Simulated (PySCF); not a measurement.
C2H11FSi3, SMILES F[C@@H]([SiH3])[SiH2]C[SiH3].

The structure is a stationary point at B3LYP-D3(BJ)/def2-SVP. The structure was generated by enumeration; whether it is a known compound was not checked. One conformer was computed; it need not be the lowest.

Two levels are set side by side: PBE/def2-TZVP (PySCF) and CAM-B3LYP/def2-TZVP (PySCF). Same geometry, gas phase. Differences are taken from unrounded values.

```csv
quantity,CAM-B3LYP
orbital gap (eV),10.39
highest occupied level (eV),-9.51
lowest empty level (eV),0.88
dipole moment (D),2.08
```

Question: What does PBE give, and how far is it from CAM-B3LYP? (An estimate is asked for; the answer gives what the named calculation found.)

Answer: 
```csv
quantity,PBE,PBE minus CAM-B3LYP
orbital gap (eV),5.79,-4.59
highest occupied level (eV),-6.79,2.72
lowest empty level (eV),-0.99,-1.87
dipole moment (D),1.89,-0.19
```

Without exact exchange PBE keeps part of each electron's self-repulsion, which lifts occupied levels and narrows the gap. Differences between two approximate levels are no errors against the true value.

Rough cost on one machine, each run with all the roots and properties that it gave: CAM-B3LYP against PBE within a factor of 2.
